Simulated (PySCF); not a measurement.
Gas-phase reaction: 3 BHCl2 + B → BH3 + 3 BCl2

Method: PySCF energies plus ideal-gas RRHO corrections (1 bar). † marks an energy on the PBE0/def2-TZVP geometry and frequencies. MP2 and CCSD(T) freeze the core. Open shells (unrestricted): B (multiplicity 2), BCl2 (multiplicity 2); the rest are closed-shell singlets. Spin-orbit splitting is ignored; it lowers the true energy and changes the entropy of B. MP2 isn't extrapolated to the basis-set limit. CCSD(T) isn't extrapolated to the basis-set limit.

```csv
level,"ΔH°(298 K), kJ"
BLYP/def2-TZVP†,144
CCSD(T)/def2-TZVPP†,___
MP2/def2-SVP†,___
PBE/def2-TZVP†,132
PBE0/def2-QZVP†,141
r2SCAN/def2-TZVP†,___
```

Task: Some entries are withheld; supply them.

Result: 
- CCSD(T)/def2-TZVPP†, ΔH°(298 K), kJ: 200
- MP2/def2-SVP†, ΔH°(298 K), kJ: 175
- r2SCAN/def2-TZVP†, ΔH°(298 K), kJ: 115
